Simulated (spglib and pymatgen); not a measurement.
Space group P-3m1 (No. 164); a = b = 4.5355 Å, c = 7.3825 Å, α = β = 90.00°, γ = 120.00°

```json
[
 {"atom": "Ta", "site": "2d", "symmetry": "3m.", "x": "0.6667", "y": "0.3333", "z": "0.0710"},
 {"atom": "Be", "site": "1b", "symmetry": "-3m.", "x": "0.0000", "y": "0.0000", "z": "0.5000"},
 {"atom": "Be", "site": "1a", "symmetry": "-3m.", "x": "0.0000", "y": "0.0000", "z": "0.0000"},
 {"atom": "Be", "site": "6i", "symmetry": ".m.", "x": "0.1711", "y": "0.3422", "z": "0.2534"},
 {"atom": "Mo", "site": "2d", "symmetry": "3m.", "x": "0.6667", "y": "0.3333", "z": "0.4402"}
]
```

### Question
How many optical modes are there at Γ, of which symmetry, and which show in IR and Raman spectra?

### Answer
Point group -3m, 12 atoms in the primitive cell, 36 modes. Γ = 4A1g + A2g + 5Eg + A1u + 6A2u + 7Eu. Acoustic: A2u + Eu. IR active: 5A2u + 6Eu. Raman active: 4A1g + 5Eg. Silent: A2g + A1u. (Labels as in phonopy's character tables, standard setting.)

### Question
State what symmetry allows for the dielectric, piezoelectric and elastic tensors.

### Answer
* **Point group**: -3m
* **Centre of inversion**: yes
* **Chiral (Sohncke) group**: no
* **Spontaneous polarisation**: forbidden
* **Dielectric tensor**: 2 independent; non-zero ε11, ε22, ε33
* **Piezoelectric tensor**: all zero
* **Elastic tensor**: 6 independent; non-zero C11, C12, C13, C14, C22, C23, C24, C33, C44, C55, C56, C66

(Cartesian frame: a along x, b in the xy plane; Voigt indices.)

The structure is the DFT-relaxed one (GGA, GGA+U or r2SCAN) of Materials Project entry mp-1217980. By spglib and pymatgen, symprec 0.01 Å.
